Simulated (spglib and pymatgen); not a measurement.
CeMgCu structure problem

```
CELL_PARAMETERS angstrom
      7.67850     0.00000     0.00000
     -3.83925     6.64978     0.00000
      0.00000     0.00000     4.16674
ATOMIC_POSITIONS crystal
  Ce 0.57924 0.00000 0.00000
  Ce 0.42076 0.42076 0.00000
  Ce 0.00000 0.57924 0.00000
  Mg 0.23834 0.00000 0.50000
  Mg 0.76166 0.76166 0.50000
  Mg 0.00000 0.23834 0.50000
  Cu 0.33333 0.66667 0.50000
  Cu 0.66667 0.33333 0.50000
  Cu 0.00000 0.00000 0.00000
```

**Question.** Give the reciprocal lattice vectors (with 2π) and the volume of the Brillouin zone.

**Answer.** rows in 1/Å:
```
0.8183  0.4724  0.0000
0.0000  0.9449  0.0000
0.0000  0.0000  1.5079
```

Zone volume 1.166 Å⁻³.

**Question.** Reduce the Γ-centred 4×4×6 Monkhorst–Pack mesh by symmetry and time reversal: how many points are left?

**Answer.** 16 of 96.

The structure is the DFT-relaxed one (GGA, GGA+U or r2SCAN) of Materials Project entry mp-1205969. Analysis: spglib and pymatgen, 0.01 Å.
